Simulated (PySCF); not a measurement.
Gas-phase reaction: AlBr + 2 BrF ⇌ AlBr₃ + 2 F

Energies from PySCF (xtb for GFN2), thermal terms from the rigid-rotor harmonic-oscillator model, ideal gas at 1 bar. † marks an energy on the PBE0/def2-TZVP geometry and frequencies; other levels use their own. 6-31G* has spherical d functions here. Open shells (unrestricted): F (multiplicity 2); the rest are closed-shell singlets. GFN2 has no spin-polarisation term. Spin-orbit splitting is ignored; it lowers the true energy and changes the entropy of F. B3LYP is the form with VWN-RPA correlation. Br: all electrons, no relativistic terms.

```tsv
level	ΔH°(298 K), kJ
B3LYP/def2-TZVP†	?
BLYP/def2-TZVP†	?
GFN2-xTB	?
HF/6-31G*	-462
PBE0/def2-SVP†	-190
PBE0/def2-TZVP	-159
r2SCAN/def2-TZVP†	?
LDA/def2-TZVP†	23
ωB97X-V/def2-TZVP†	-154
```

### Question
What belongs in the gaps?

### Answer

- B3LYP/def2-TZVP†, ΔH°(298 K), kJ: -114
- BLYP/def2-TZVP†, ΔH°(298 K), kJ: -42
- GFN2-xTB, ΔH°(298 K), kJ: -174
- r2SCAN/def2-TZVP†, ΔH°(298 K), kJ: -175
